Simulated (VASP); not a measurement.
# VSe2: structure and properties in VASP, part 10 of 14

Aim: relax VSe2, then compute properties on the relaxed cell. The start is a computed cell from the Materials Project.

VASP 6.6.1, plane waves and PAW; the level of theory is named at each step.

Still holding for the runs below: The magnetic order comes from the search above, where another run lay slightly lower; longer or canted patterns were not tried. The cell is doubled for it, so bands and modes from the zone boundary of the chemical cell fold onto Γ and the labels are those of the larger cell.

So far. Step 10 (Bands along the symmetry lines (PBEsol + U)): There is no gap at this level. Step 11 (Total and projected DOS (PBEsol + U)): The finer mesh and the other smearing move the Fermi level by +0.04 eV from the 9×9×9 run, a small shift, which tests the Fermi level alone. Of the states within 0.3 eV of the Fermi level, the largest shares in the PAW spheres are Se p 37 % and V d 34 %. The rest lies in smaller channels or between the spheres.

### Step 12. Zone-centre phonons (PBEsol + U)

Level of this step: PBEsol, DFT+U (V d 5 eV), spin-polarised from an antiferromagnetic start; plane waves and PAW (V_sv, Se) (VASP).

Zone-centre modes test whether the atoms sit at a minimum within this cell. IBRION = 6 takes the force constants from differences of forces between displaced cells, so the forces must be tight.

Contents of INCAR:

```
SYSTEM = VSe2
PREC = Accurate
ENCUT = 400
EDIFF = 1E-08
NELM = 100
ISMEAR = 1
SIGMA = 0.2
LREAL = .FALSE.
ALGO = Normal
GGA = PS
NBANDS = 34
ISPIN = 2
MAGMOM = 1.456 -1.456 0.068 -0.068 -0.068 0.068
LDAU = .TRUE.
LDAUTYPE = 2
LDAUL = 2 -1
LDAUU = 5 0
LDAUJ = 0 0
LDAUPRINT = 1
LASPH = .TRUE.
LMAXMIX = 4
LORBIT = 11
LWAVE = .FALSE.
LCHARG = .FALSE.
KPAR = 8
IBRION = 6
NFREE = 2
POTIM = 0.015
ISIF = 2
NSW = 1
```

Contents of POSCAR:

```
VSe2
1.0
    6.9527219935     -0.0716169525      0.0353403117
    1.7071694482      2.9569042215      0.0000000000
    3.5080823158     -0.0541227883      6.1908409255
V Se
2 4
Direct
    0.0000000000      0.0000000000      0.0000000000
    0.5000000000      0.0000000000      0.0000000000
    0.7951114579      0.3302464100      0.7492842642
    0.2951114579      0.3302464100      0.7492842642
    0.7048885421      0.6697535900      0.2507157358
    0.2048885421      0.6697535900      0.2507157358
```

Contents of KPOINTS:

```
Automatic mesh
0
Gamma
10 10 10
0 0 0
```

The projector-augmented-wave data sets are V_sv and Se (PBE family, release 64).

Run with:

```console
$ mpirun -np 8 vasp_std
```

The program printed:

```text
[... set-up lines as in an earlier step ...]
 entering main loop
       N       E                     dE             d eps       ncg     rms          rms(c)
DAV:   1     0.428091668462E+03    0.42809E+03   -0.21952E+04 44352   0.115E+03
DAV:   2    -0.523316529952E+00   -0.42861E+03   -0.41023E+03 43634   0.348E+02
DAV:   3    -0.360241084943E+02   -0.35501E+02   -0.34345E+02 48902   0.899E+01
DAV:   4    -0.369661060513E+02   -0.94200E+00   -0.93765E+00 46358   0.135E+01
DAV:   5    -0.369767652739E+02   -0.10659E-01   -0.10651E-01 45592   0.165E+00    0.282E+01
DAV:   6    -0.408198538301E+02   -0.38431E+01   -0.66874E+01 46072   0.641E+01    0.391E+01
DAV:   7    -0.301503061393E+02    0.10670E+02   -0.77443E+01 45080   0.695E+01    0.121E+01
DAV:   8    -0.293966167663E+02    0.75369E+00   -0.80217E+00 40642   0.137E+01    0.571E+00
DAV:   9    -0.296504890970E+02   -0.25387E+00   -0.25666E+00 41368   0.635E+00    0.338E+00
DAV:  10    -0.298947913195E+02   -0.24430E+00   -0.47842E-01 42768   0.395E+00    0.226E+00
DAV:  11    -0.300205228098E+02   -0.12573E+00   -0.11191E-01 41484   0.269E+00    0.959E-01
DAV:  12    -0.300586569047E+02   -0.38134E-01   -0.30348E-02 43614   0.117E+00    0.598E-01
DAV:  13    -0.300736522046E+02   -0.14995E-01   -0.14538E-02 40210   0.869E-01    0.383E-01
DAV:  14    -0.300792001611E+02   -0.55480E-02   -0.86335E-03 41288   0.533E-01    0.263E-01
DAV:  15    -0.300803888693E+02   -0.11887E-02   -0.14484E-03 43794   0.309E-01    0.103E-01
DAV:  16    -0.300811526467E+02   -0.76378E-03   -0.15024E-03 43664   0.272E-01    0.929E-02
DAV:  17    -0.300813965000E+02   -0.24385E-03   -0.29961E-04 39332   0.137E-01    0.710E-02
DAV:  18    -0.300815216971E+02   -0.12520E-03   -0.14093E-04 42012   0.680E-02    0.618E-02
DAV:  19    -0.300817796312E+02   -0.25793E-03   -0.82588E-04 42184   0.195E-01    0.447E-02
DAV:  20    -0.300820282979E+02   -0.24867E-03   -0.10843E-03 40040   0.194E-01    0.368E-02
DAV:  21    -0.300821744058E+02   -0.14611E-03   -0.57612E-04 39964   0.141E-01    0.318E-02
DAV:  22    -0.300822819041E+02   -0.10750E-03   -0.51633E-04 40336   0.140E-01    0.247E-02
DAV:  23    -0.300823454265E+02   -0.63522E-04   -0.40461E-04 40156   0.125E-01    0.208E-02
DAV:  24    -0.300823728331E+02   -0.27407E-04   -0.11174E-04 44592   0.654E-02    0.108E-02
DAV:  25    -0.300823830125E+02   -0.10179E-04   -0.67701E-05 41370   0.529E-02    0.608E-03
DAV:  26    -0.300823862024E+02   -0.31899E-05   -0.27266E-05 44590   0.314E-02    0.331E-03
DAV:  27    -0.300823871190E+02   -0.91661E-06   -0.40629E-06 44710   0.136E-02    0.170E-03
DAV:  28    -0.300823872348E+02   -0.11584E-06   -0.37821E-07 39922   0.398E-03    0.729E-04
DAV:  29    -0.300823872181E+02    0.16691E-07   -0.12609E-08 26606   0.788E-04    0.390E-04
DAV:  30    -0.300823872243E+02   -0.61400E-08   -0.61675E-09 19272   0.640E-04
   1 F= -.30082387E+02 E0= -.30084280E+02  d E =0.567966E-02  mag=    -0.0000
 Found     4 degrees of freedom:
 Finite differences POTIM= 0.01500 DOF=   4
 bond charge predicted
       N       E                     dE             d eps       ncg     rms          rms(c)
DAV:   1    -0.300686741131E+02    0.13713E-01   -0.11179E+00 87002   0.137E+01    0.404E-01
DAV:   2    -0.300808881627E+02   -0.12214E-01   -0.12188E-01 68552   0.186E+00    0.188E-01
DAV:   3    -0.300813159894E+02   -0.42783E-03   -0.11059E-03 78846   0.252E-01    0.919E-02
DAV:   4    -0.300813036062E+02    0.12383E-04   -0.13410E-04 79386   0.112E-01    0.594E-02
DAV:   5    -0.300813062927E+02   -0.26865E-05   -0.91697E-05 79580   0.101E-01    0.309E-02
DAV:   6    -0.300813069901E+02   -0.69742E-06   -0.23893E-05 78442   0.488E-02    0.109E-02
DAV:   7    -0.300813071927E+02   -0.20255E-06   -0.27160E-06 74956   0.163E-02    0.654E-03
DAV:   8    -0.300813071686E+02    0.24099E-07   -0.12151E-06 77910   0.102E-02    0.343E-03
DAV:   9    -0.300813071884E+02   -0.19828E-07   -0.29654E-07 76654   0.553E-03    0.120E-03
DAV:  10    -0.300813072029E+02   -0.14482E-07   -0.48695E-08 65464   0.175E-03    0.632E-04
DAV:  11    -0.300813072219E+02   -0.19019E-07   -0.24886E-08 46836   0.913E-04    0.564E-04
DAV:  12    -0.300813072368E+02   -0.14879E-07   -0.12936E-08 43970   0.600E-04    0.559E-04
DAV:  13    -0.300813072448E+02   -0.79490E-08   -0.42222E-09 34910   0.341E-04
   2 F= -.30081307E+02 E0= -.30083207E+02  d E =0.569827E-02  mag=    -0.0002
[...]
3 F= -.30081307E+02 E0= -.30083207E+02  d E =0.569876E-02  mag=    -0.0002
[...]
4 F= -.30080915E+02 E0= -.30082812E+02  d E =0.568925E-02  mag=    -0.0002
[...]
5 F= -.30080915E+02 E0= -.30082811E+02  d E =0.568705E-02  mag=    -0.0002
[...]
6 F= -.30081771E+02 E0= -.30083679E+02  d E =0.572421E-02  mag=    -0.0012
[...]
7 F= -.30081596E+02 E0= -.30083478E+02  d E =0.564725E-02  mag=     0.0012
[...]
8 F= -.30081432E+02 E0= -.30083277E+02  d E =0.553520E-02  mag=     0.0001
 Finite differences progress:
  Degree of freedom:   4/  4
  Displacement:        1/  2
  Total:               7/  8
 bond charge predicted
       N       E                     dE             d eps       ncg     rms          rms(c)
DAV:   1    -0.300792658945E+02    0.21657E-02   -0.79953E-01 38370   0.295E+00    0.303E-01
DAV:   2    -0.300814809819E+02   -0.22151E-02   -0.24051E-02 43380   0.691E-01    0.220E-01
DAV:   3    -0.300813745272E+02    0.10645E-03   -0.97252E-04 43868   0.282E-01    0.102E-01
DAV:   4    -0.300813490522E+02    0.25475E-04   -0.23253E-04 43092   0.125E-01    0.851E-02
DAV:   5    -0.300813590150E+02   -0.99628E-05   -0.13284E-04 44348   0.940E-02    0.361E-02
DAV:   6    -0.300813544031E+02    0.46119E-05   -0.35435E-05 43264   0.523E-02    0.121E-02
DAV:   7    -0.300813575149E+02   -0.31117E-05   -0.59334E-06 43012   0.172E-02    0.843E-03
DAV:   8    -0.300813609658E+02   -0.34509E-05   -0.44348E-06 44614   0.139E-02    0.594E-03
DAV:   9    -0.300813625466E+02   -0.15808E-05   -0.13862E-06 44604   0.760E-03    0.486E-03
DAV:  10    -0.300813649209E+02   -0.23743E-05   -0.33587E-06 43832   0.134E-02    0.396E-03
DAV:  11    -0.300813665735E+02   -0.16526E-05   -0.34779E-06 44528   0.122E-02    0.328E-03
DAV:  12    -0.300813681783E+02   -0.16048E-05   -0.57454E-06 41352   0.163E-02    0.267E-03
DAV:  13    -0.300813690917E+02   -0.91345E-06   -0.40460E-06 44566   0.120E-02    0.208E-03
DAV:  14    -0.300813697438E+02   -0.65203E-06   -0.35885E-06 42234   0.117E-02    0.154E-03
DAV:  15    -0.300813700887E+02   -0.34488E-06   -0.33382E-06 41108   0.104E-02    0.994E-04
DAV:  16    -0.300813701761E+02   -0.87481E-07   -0.95343E-07 44878   0.544E-03    0.549E-04
DAV:  17    -0.300813701762E+02   -0.11460E-09   -0.87060E-08 35482   0.149E-03
   9 F= -.30081370E+02 E0= -.30083316E+02  d E =0.583603E-02  mag=    -0.0001
 Finite differences progress:
  Degree of freedom:   4/  4
  Displacement:        2/  2
  Total:               8/  8
```

The job ended after 47 min (8 MPI ranks of Intel Xeon 6975P-C (Granite Rapids), shared host; peak memory 25 GiB).

Parts of OUTCAR (step 12):

```text
   k-points           NKPTS =    282   k-points in BZ     NKDIM =    282   number of bands    NBANDS=     34

   NELECT =      50.0000    total number of electrons

atom =   1  type =  1  l = 2

 onsite density matrix

spin component  1

  0.3605 -0.0703  0.1969 -0.0051 -0.0767
 -0.0703  0.3705 -0.0651 -0.0343 -0.0863
  0.1969 -0.0651  0.7404  0.1128 -0.1137
 -0.0051 -0.0343  0.1128  0.4100 -0.0703
 -0.0767 -0.0863 -0.1137 -0.0703  0.2719

spin component  2

  0.1282 -0.0007 -0.0125 -0.0954 -0.0010
 -0.0007  0.2191 -0.0021  0.0178 -0.0962
 -0.0125 -0.0021  0.0455  0.0036  0.0072
 -0.0954  0.0178  0.0036  0.1985 -0.0007
 -0.0010 -0.0962  0.0072 -0.0007  0.1271

 occupancies and eigenvectors

  o =  0.0404  v =  0.0000  0.0000  0.0000  0.0000  0.0000 -0.3324  0.1105 -0.8966 -0.1914  0.1919      0.0000  0.0000  0.0000  0.0000  0.0000  0.0000  0.0000  0.0000  0.0000  0.0000
  o =  0.0635  v =  0.0000  0.0000  0.0000  0.0000  0.0000  0.6129 -0.2767 -0.4393  0.4792 -0.3538      0.0000  0.0000  0.0000  0.0000  0.0000  0.0000  0.0000  0.0000  0.0000  0.0000
  o =  0.0685  v =  0.0000  0.0000  0.0000  0.0000  0.0000  0.4286  0.4459  0.0000  0.2574  0.7424      0.0000  0.0000  0.0000  0.0000  0.0000  0.0000  0.0000  0.0000  0.0000  0.0000
  o =  0.1482  v = -0.4237 -0.4598  0.0000 -0.2655 -0.7339  0.0000  0.0000  0.0000  0.0000  0.0000      0.0000  0.0000  0.0000  0.0000  0.0000  0.0000  0.0000  0.0000  0.0000  0.0000
  o =  0.2587  v =  0.0000  0.0000  0.0000  0.0000  0.0000  0.5137  0.4015 -0.0560 -0.6955 -0.2966      0.0000  0.0000  0.0000  0.0000  0.0000  0.0000  0.0000  0.0000  0.0000  0.0000
  o =  0.2837  v =  0.7311 -0.1139 -0.4852  0.1973 -0.4221  0.0000  0.0000  0.0000  0.0000  0.0000      0.0000  0.0000  0.0000  0.0000  0.0000  0.0000  0.0000  0.0000  0.0000  0.0000
  o =  0.2874  v =  0.0000  0.0000  0.0000  0.0000  0.0000 -0.2574  0.7424 -0.0000  0.4286 -0.4459      0.0000  0.0000  0.0000  0.0000  0.0000  0.0000  0.0000  0.0000  0.0000  0.0000
  o =  0.3983  v = -0.2861 -0.4670 -0.1362  0.8088  0.1652  0.0000  0.0000  0.0000  0.0000  0.0000      0.0000  0.0000  0.0000  0.0000  0.0000  0.0000  0.0000  0.0000  0.0000  0.0000
  o =  0.4302  v =  0.2655 -0.7339 -0.0000 -0.4237  0.4598  0.0000  0.0000  0.0000  0.0000  0.0000      0.0000  0.0000  0.0000  0.0000  0.0000  0.0000  0.0000  0.0000  0.0000  0.0000
  o =  0.8930  v = -0.3656  0.1376 -0.8637 -0.2384  0.2111  0.0000  0.0000  0.0000  0.0000  0.0000      0.0000  0.0000  0.0000  0.0000  0.0000  0.0000  0.0000  0.0000  0.0000  0.0000

atom =   2  type =  1  l = 2

 onsite density matrix

spin component  1

  0.1281  0.0001 -0.0120 -0.0956 -0.0016
  0.0001  0.2181 -0.0018  0.0172 -0.0954
 -0.0120 -0.0018  0.0453  0.0031  0.0069
 -0.0956  0.0172  0.0031  0.1983  0.0001
 -0.0016 -0.0954  0.0069  0.0001  0.1262

spin component  2

  0.3610 -0.0707  0.1956 -0.0042 -0.0778
 -0.0707  0.3710 -0.0661 -0.0351 -0.0858
  0.1956 -0.0661  0.7399  0.1145 -0.1129
 -0.0042 -0.0351  0.1145  0.4115 -0.0707
 -0.0778 -0.0858 -0.1129 -0.0707  0.2712

 occupancies and eigenvectors

  o =  0.0403  v = -0.3308  0.1124 -0.8964 -0.1947  0.1910  0.0000  0.0000  0.0000  0.0000  0.0000      0.0000  0.0000  0.0000  0.0000  0.0000  0.0000  0.0000  0.0000  0.0000  0.0000
  o =  0.0630  v =  0.6129 -0.2763 -0.4402  0.4786 -0.3539  0.0000  0.0000  0.0000  0.0000  0.0000      0.0000  0.0000  0.0000  0.0000  0.0000  0.0000  0.0000  0.0000  0.0000  0.0000
  o =  0.0684  v =  0.4293  0.4439  0.0000  0.2563  0.7436  0.0000  0.0000  0.0000  0.0000  0.0000      0.0000  0.0000  0.0000  0.0000  0.0000  0.0000  0.0000  0.0000  0.0000  0.0000
  o =  0.1474  v =  0.0000  0.0000  0.0000  0.0000  0.0000 -0.4244 -0.4578 -0.0000 -0.2643 -0.7351      0.0000  0.0000  0.0000  0.0000  0.0000  0.0000  0.0000  0.0000  0.0000  0.0000
  o =  0.2594  v =  0.5147  0.4013 -0.0519 -0.6950 -0.2972  0.0000  0.0000  0.0000  0.0000  0.0000      0.0000  0.0000  0.0000  0.0000  0.0000  0.0000  0.0000  0.0000  0.0000  0.0000
[...]
3.476361 -0.035808  0.017670    -0.000000   -0.000000    0.000000
      8.720526  0.879010  4.666799     0.313504   -0.181001   -0.344897
      5.244165  0.914819  4.649129    -0.313504    0.181001    0.344897
      6.923808  1.916346  1.577052     0.313504   -0.181001   -0.344897
      3.447447  1.952154  1.559382    -0.313504    0.181001    0.344897

   9 f  =    4.824807 THz    30.315156 2PiTHz  160.938237 cm-1    19.953789 meV
             X         Y         Z           dx          dy          dz
      0.000000  0.000000  0.000000     0.000000   -0.000000    0.000000
      3.476361 -0.035808  0.017670    -0.000000   -0.000000    0.000000
      8.720526  0.879010  4.666799    -0.298690    0.172449   -0.362003
      5.244165  0.914819  4.649129     0.298690   -0.172449    0.362003
      6.923808  1.916346  1.577052    -0.298690    0.172449   -0.362003
      3.447447  1.952154  1.559382     0.298690   -0.172449    0.362003

  10 f  =    4.821823 THz    30.296409 2PiTHz  160.838709 cm-1    19.941449 meV
             X         Y         Z           dx          dy          dz
      0.000000  0.000000  0.000000    -0.000000   -0.000000    0.000000
      3.476361 -0.035808  0.017670     0.000000   -0.000000   -0.000000
      8.720526  0.879010  4.666799    -0.250000   -0.433013    0.000000
      5.244165  0.914819  4.649129    -0.250000   -0.433013    0.000000
      6.923808  1.916346  1.577052     0.250000    0.433013   -0.000000
      3.447447  1.952154  1.559382     0.250000    0.433013   -0.000000

  11 f  =    4.532556 THz    28.478891 2PiTHz  151.189801 cm-1    18.745138 meV
             X         Y         Z           dx          dy          dz
      0.000000  0.000000  0.000000    -0.000000   -0.000000   -0.000000
      3.476361 -0.035808  0.017670     0.000000    0.000000    0.000000
      8.720526  0.879010  4.666799    -0.250000   -0.433013    0.000000
      5.244165  0.914819  4.649129     0.250000    0.433013   -0.000000
      6.923808  1.916346  1.577052    -0.250000   -0.433013    0.000000
      3.447447  1.952154  1.559382     0.250000    0.433013   -0.000000

  12 f  =    4.210059 THz    26.452583 2PiTHz  140.432463 cm-1    17.411398 meV
             X         Y         Z           dx          dy          dz
      0.000000  0.000000  0.000000    -0.000000    0.000000   -0.000000
      3.476361 -0.035808  0.017670     0.000000   -0.000000    0.000000
      8.720526  0.879010  4.666799     0.432221   -0.249543    0.030225
      5.244165  0.914819  4.649129     0.432221   -0.249543    0.030225
      6.923808  1.916346  1.577052    -0.432221    0.249543   -0.030225
      3.447447  1.952154  1.559382    -0.432221    0.249543   -0.030225

  13 f  =    4.004543 THz    25.161284 2PiTHz  133.577167 cm-1    16.561451 meV
             X         Y         Z           dx          dy          dz
      0.000000  0.000000  0.000000     0.243108   -0.140358    0.140103
      3.476361 -0.035808  0.017670    -0.243108    0.140358   -0.140103
      8.720526  0.879010  4.666799     0.289872   -0.167358    0.297910
      5.244165  0.914819  4.649129    -0.289872    0.167358   -0.297910
      6.923808  1.916346  1.577052    -0.289872    0.167358   -0.297910
      3.447447  1.952154  1.559382     0.289872   -0.167358    0.297910
    [... 42 further lines ...]
      5.244165  0.914819  4.649129     0.217255    0.376297   -0.000000
      6.923808  1.916346  1.577052     0.217255    0.376297   -0.000000
      3.447447  1.952154  1.559382     0.217255    0.376297   -0.000000

 ELASTIC MODULI CONTR FROM IONIC RELAXATION (kBar)
 Direction    XX          YY          ZZ          XY          YZ          ZX
 --------------------------------------------------------------------------------
 XX        -511.9727    -33.9378   -526.9514    -96.3693    428.8730    152.4548
 YY         -33.9378   -518.0057   -527.8724     91.1447   -455.4640   -106.4389
 ZZ        -526.9514   -527.8724  -1013.7844     -0.7976    -18.7577     32.4481
 XY         -96.3693     91.1447     -0.7976   -132.2641    129.5008    292.6341
 YZ         428.8730   -455.4640    -18.7577    129.5008   -832.3468   -129.0148
 ZX         152.4548   -106.4389     32.4481    292.6341   -129.0148   -683.2973
 --------------------------------------------------------------------------------

 magnetization (x)
# of ion       s       p       d       tot
------------------------------------------
    1        0.014   0.012   1.431   1.457
    2       -0.014  -0.012  -1.431  -1.457
    3        0.002   0.069  -0.002   0.068
    4       -0.002  -0.069   0.002  -0.068
    5       -0.002  -0.069   0.002  -0.068
    6        0.002   0.069  -0.002   0.068
--------------------------------------------------
tot          0.000   0.000   0.000   0.000

[... 6 parts as in an earlier step ...]

[... 15 further parts left out ...]
[key lines of the parts left out:]
E-fermi :   4.6560
```

CONTCAR:

```
VSe2
   1.00000000000000
     6.9527219935000000   -0.0716169525000000    0.0353403117000000
     1.7071694481999999    2.9569042214999999    0.0000000000000000
     3.5080823157999999   -0.0541227883000000    6.1908409254999999
  V               Se
     2     4
Direct
     0.0000000000000000    0.0000000000000000    0.0000000000000000
     0.5000000000000000    0.0000000000000000    0.0000000000000000
     0.7963411293707283    0.3302317153922225    0.7468543104741499
     0.2951114578999992    0.3302464100000009    0.7492842641999999
     0.7048885421000008    0.6697535899999991    0.2507157358000001
     0.2048885421000008    0.6697535899999991    0.2507157358000001
```

The last energy, forces, stress and levels in OUTCAR belong to the last displaced cell, not to the cell of POSCAR.

Numbers from this step:

| Property | Result |
| --- | --- |
| bands | 34 |
| irreducible k-points | 282 |
| pressure of the cell | 0.03608 GPa |
| largest force of the cell | 0.006803 eV/Å |

The modes at Γ (shares of kinetic energy by element, %):

| mode | frequency (cm⁻¹) | V % | Se % |
| --- | --- | --- | --- |
| 1 | -0.2 | 24 | 76 |
| 2 | -0.2 | 24 | 76 |
| 3 | -0.1 | 24 | 76 |
| 4 | 96.7 | 21 | 79 |
| 5 | 101.9 | 20 | 80 |
| 6 | 133.6 | 20 | 80 |
| 7 | 140.4 | 0 | 100 |
| 8 | 151.2 | 0 | 100 |
| 9 | 160.8 | 0 | 100 |
| 10 | 160.9 | 0 | 100 |
| 11 | 185.2 | 0 | 100 |
| 12 | 190.6 | 0 | 100 |
| 13 | 206.2 | 80 | 20 |
| 14 | 216.8 | 76 | 24 |
| 15 | 242.7 | 76 | 24 |
| 16 | 251.7 | 79 | 21 |
| 17 | 297.1 | 80 | 20 |
| 18 | 329.7 | 76 | 24 |

Displacements in mode 4 (96.7 cm⁻¹), the largest set to 1:
```
V1  -0.40  0.23  1.00
V2   0.40 -0.23 -1.00
Se3  0.68 -0.40 -0.90
Se4 -0.68  0.40  0.90
Se5 -0.68  0.40  0.90
Se6  0.68 -0.40 -0.90
```

Displacements in mode 14 (216.8 cm⁻¹), the largest set to 1:
```
V1   0.58  1.00  0.00
V2   0.58  1.00  0.00
Se3 -0.19 -0.32  0.00
Se4 -0.19 -0.32  0.00
Se5 -0.19 -0.32  0.00
Se6 -0.19 -0.32  0.00
```

The three acoustic modes lie within 0.2 cm⁻¹ of zero, and all others are real.

(Continued in part 11 of 14.)

[Lines on the potential files, build, host, timing and source positions are cut from VASP's logs without a mark.]

[Logs are printed without paths, hosts, clocks, repeated set-up lines and the standing remarks that a program may print on its own settings, such as how far it seeks lower states.]

[Hosts, paths, dates, database ids (printed as entryN), source tags and the programs' standing remarks are cut or masked in the printed files.]

[A measured line is paired with the nearest computed mode of its activity, which favours agreement.]

[In band tables of VASP the shares of atoms and orbitals are scaled to a sum of 1 inside the atoms' spheres.]
